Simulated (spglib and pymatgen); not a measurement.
## Zr2Nb3Ge4 in Pnma

Space group Pnma (No. 62); a = 6.8749 Å, b = 13.5353 Å, c = 6.9847 Å, α = β = γ = 90.00°

| atom | site | symmetry | x | y | z |
|---|---|---|---|---|---|
| Zr | 8d | 1 | 0.1518 | 0.1238 | 0.3339 |
| Nb | 8d | 1 | 0.0201 | 0.5906 | 0.1785 |
| Nb | 4c | .m. | 0.3256 | 0.2500 | 0.0038 |
| Ge | 4c | .m. | 0.1807 | 0.2500 | 0.6589 |
| Ge | 4c | .m. | 0.4556 | 0.2500 | 0.4028 |
| Ge | 8d | 1 | 0.3037 | 0.0425 | 0.0265 |

**Question.** Do the factor-group analysis of the Γ-point phonons.

**Answer.** Point group mmm, 36 atoms in the primitive cell, 108 modes. Γ = 15Ag + 12B1g + 15B2g + 12B3g + 12Au + 15B1u + 12B2u + 15B3u. Acoustic: B1u + B2u + B3u. IR active: 14B1u + 11B2u + 14B3u. Raman active: 15Ag + 12B1g + 15B2g + 12B3g. Silent: 12Au. (Labels as in phonopy's character tables, standard setting.)

The structure is the DFT-relaxed one (GGA, GGA+U or r2SCAN) of Materials Project entry mp-540755. Worked out with spglib and pymatgen to 0.01 Å.
